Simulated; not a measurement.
C2H4, SMILES `[CH]C` (lower triplet) (charge 0, multiplicity 3). This triplet lies 0.19 eV below the relaxed singlet at the level frozen-core CCSD(T)/cc-pVTZ // B3LYP-D3(BJ)/def2-TZVP.

Cartesian coordinates (Å):
```xyz
6

C      0.9644    -0.2594     0.3477
C     -0.4262     0.0384     0.0191
H      1.9089    -0.1377    -0.1628
H     -1.0935    -0.2493     0.8375
H     -0.7654    -0.5020    -0.8764
H     -0.5882     1.1101    -0.1652
```
Charge 0, spin multiplicity 3.

Frozen-core energies in cc-pVDZ from the program at a geometry from B3LYP-D3(BJ)/def2-TZVP; the HF reference has <S^2> = 2.02 and the T1 diagnostic is 0.011.

```json
[
 {"level": "HF", "energy (Ha)": "-77.97037"},
 {"level": "MP2", "energy (Ha)": "-78.20406"},
 {"level": "CCSD", "energy (Ha)": "-78.23846"}
]
```

Task: Estimate the energies of CCSD(T), CCSDT and CCSDT(Q), and give each level's difference from CCSDT(Q).

Result: 
```json
[
 {"level": "MP2", "energy (Ha)": "-78.20406", "difference from CCSDT(Q) (mHa)": "41.79"},
 {"level": "CCSD", "energy (Ha)": "-78.23846", "difference from CCSDT(Q) (mHa)": "7.38"},
 {"level": "CCSD(T)", "energy (Ha)": "-78.24482", "difference from CCSDT(Q) (mHa)": "1.03"},
 {"level": "CCSDT", "energy (Ha)": "-78.24555", "difference from CCSDT(Q) (mHa)": "0.30"},
 {"level": "CCSDT(Q)", "energy (Ha)": "-78.24585", "difference from CCSDT(Q) (mHa)": "0.00"}
]
```
